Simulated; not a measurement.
SiC (zinc blende, 3C), cut as (100) film, 33 layers, 2x1 monohydride, Si-ended

Cell contents Si68C64H8 (140 atoms). The cell is periodic, with vacuum round the object.

Method: PBE (plane waves to 420 eV, PAW).

k-points: Γ-centred 4×4×1 mesh; occupations: Fermi-Dirac, 0.020 eV; spin polarisation not allowed. Spin-orbit coupling is left out.

 The relaxation kept the symmetry of its start, so a lower minimum of less symmetry isn't excluded. The in-plane lattice is held at the bulk value.

The electronic character comes out as not metallic, the Kohn-Sham band gap comes out as 1.45 eV and the character of the gap on the mesh and a band path of the cell's zone is direct. The k-point of the valence-band top (reciprocal lattice units) is (0.000, 0.000, 0.000) and the k-point of the conduction-band bottom (reciprocal lattice units) is (0.000, 0.000, 0.000). The depth of the highest filled level under the vacuum level comes out as 5.46 eV and the depth of the lowest empty level under the vacuum level comes out as 4.01 eV. The weight of the highest filled level on the outer atoms and the ending comes out as 0.00. The weight of the lowest empty level on the outer atoms and the ending comes out as 0.01. The electron mass at the zone centre is 0.23 mₑ along the first reciprocal vector, 0.23 mₑ along the second reciprocal vector, the excess energy per atom over the reference cells C2 and C2Si2 and H2 (static energies, no zero-point motion, carbon counted as diamond, the carbon-rich limit) comes out as 0.032 eV/atom and the excess energy per area of one face is 0.93 J/m². The change of bonding against the cut is none. The number of neighbours within 2.275 Å (ending not counted) is 2 for 8 atoms, 4 for 124 atoms, the mean C-Si distance (least to greatest) is 1.896 Å (1.886 to 1.909) and the cost of relaxation and final run is about 1 core-hours (a rough figure).
